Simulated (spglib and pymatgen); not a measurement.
Space group Pm-3m (No. 221); a = 4.871 Å, b = 4.871 Å, c = 4.871 Å, α = 90.00°, β = 90.00°, γ = 90.00°

```
atom  site  symmetry       x       y       z
----  ----  --------  ------  ------  ------
Tb      3d    4/mm.m  0.0000  0.0000  0.5000
Ga      1b      m-3m  0.5000  0.5000  0.5000
C       1a      m-3m  0.0000  0.0000  0.0000
```

### Question
Expand the sites to the full conventional cell.

### Answer
5 atoms, in fractional coordinates:

```json
[
 {"atom": "Tb", "x": "0.0000", "y": "0.0000", "z": "0.5000"},
 {"atom": "Tb", "x": "0.0000", "y": "0.5000", "z": "0.0000"},
 {"atom": "Tb", "x": "0.5000", "y": "0.0000", "z": "0.0000"},
 {"atom": "Ga", "x": "0.5000", "y": "0.5000", "z": "0.5000"},
 {"atom": "C", "x": "0.0000", "y": "0.0000", "z": "0.0000"}
]
```

Coordinates from mp-1206878 of the Materials Project (computed, not measured). Worked out with spglib and pymatgen to 0.01 Å.
